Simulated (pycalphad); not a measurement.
## Phase fractions of Al-9.45Li-0.82Cu (at.%)

Source of the numbers: pycalphad with the COST 507 light-alloy database (1999); pressure 1 atm. The data set is of 1999 and partly superseded. Phase fractions are per mole of atoms. Kinetics are ignored, which matters at the lower temperatures.

```csv
T (°C),LIQUID,FCC_A1,ALCULI_T2,ALLI
652,1.000,-,-,-
627,0.251,0.749,-,-
602,0.100,0.900,-,-
577,0.037,0.963,-,-
552,-,1.000,-,-
527,-,0.979,0.021,-
502,-,0.961,0.039,-
477,-,0.948,0.052,-
452,-,0.939,0.061,-
427,-,0.933,0.067,-
402,-,0.929,0.071,-
377,-,0.911,0.072,0.017
352,-,0.893,0.073,0.035
327,-,0.876,0.073,0.051
302,-,0.861,0.074,0.065
277,-,0.847,0.074,0.079
252,-,0.835,0.074,0.091
227,-,0.824,0.074,0.101
202,-,0.815,0.074,0.111
177,-,0.807,0.075,0.119
152,-,0.800,0.075,0.126
127,-,0.794,0.075,0.132
```

Database names, with the compositions (at.%) that they take in these runs: ALCULI_T2: Al 57 Li 32 Cu 11; ALLI: Al 53 Li 47. FCC_A1 is fcc.
